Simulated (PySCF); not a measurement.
Gas-phase reaction: SiH₃ + 2 F = SiHF₂ + 2 H

Energies from PySCF, thermal terms from the rigid-rotor harmonic-oscillator model, ideal gas at 1 bar. † marks an energy on the PBE0/def2-TZVP geometry and frequencies; other levels use their own. Open shells (unrestricted): SiH₃ (multiplicity 2), F (multiplicity 2), SiHF₂ (multiplicity 2), H (multiplicity 2). Spin-orbit splitting is ignored; it lowers the true energy and changes the entropy of F. SiHF₂: computed as isolated molecules; such fragments, hydroxides, amides, oligomers or adducts are transient or little studied in the gas.

HF/def2-TZVP† gives ΔH°(298 K) = -343 kJ.

### Question
What do LDA/def2-TZVP†, PBE/def2-SVP, ωB97X-V/def2-TZVP† give?

### Answer
LDA/def2-TZVP†: -634 kJ; PBE/def2-SVP: -512 kJ; ωB97X-V/def2-TZVP†: -494 kJ. For scale, ΔH°(298 K) is -343 kJ at this level, -497 kJ at ωB97M-V/def2-TZVP†, and runs from -634 to -312 kJ over the 20 levels computed.
